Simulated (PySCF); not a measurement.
Gas-phase reaction: Ga₂H₆ + H₂ + 2 GaCl₂ → 4 GaH₂Cl

Method: PySCF energies plus ideal-gas RRHO corrections (1 bar). † marks an energy on the PBE0/def2-TZVP geometry and frequencies; other levels use their own. CCSD(T) freezes the core. 6-31G* has spherical d functions here. Open shells (unrestricted): GaCl₂ (multiplicity 2); the rest are closed-shell singlets. B3LYP is the form with VWN-RPA correlation. Ga: all electrons, no relativistic terms. Ga₂H₆, GaCl₂, GaH₂Cl: computed as isolated molecules; such fragments, hydroxides, amides, oligomers or adducts are transient or little studied in the gas. CCSD(T) isn't extrapolated to the basis-set limit; its ΔH°(298 K) is -149.1 kJ in def2-SVP and -137.2 kJ in def2-TZVPP. The harmonic model lacks anharmonicity and excited electronic states, which grow with temperature; levels with a mode under 35 cm⁻¹ are left out. Soft modes under 120 cm⁻¹ make the harmonic entropy rough for GaCl₂.

| level | ΔE electronic, kJ | ΔH°(298 K), kJ | ΔS°(298 K), J/K | ΔG°(1400 K), kJ |
|---|---|---|---|---|
| B3LYP/6-31G* | -120 | -123 | 23 | -144 |
| CCSD(T)/def2-SVP† | -145 | -149 | 26 | -175 |
| HF/6-31G* | -149 | -152 | 27 | -178 |
| M06-2X/def2-TZVP† | -102 | -105 | 26 | -131 |
| PBE/def2-TZVP† | -102 | -106 | 26 | -132 |
| PBE0/def2-TZVP | -118 | -122 | 26 | -148 |
ΔH° is lowest at HF/6-31G* and highest at M06-2X/def2-TZVP†. No reference value is set beside these.
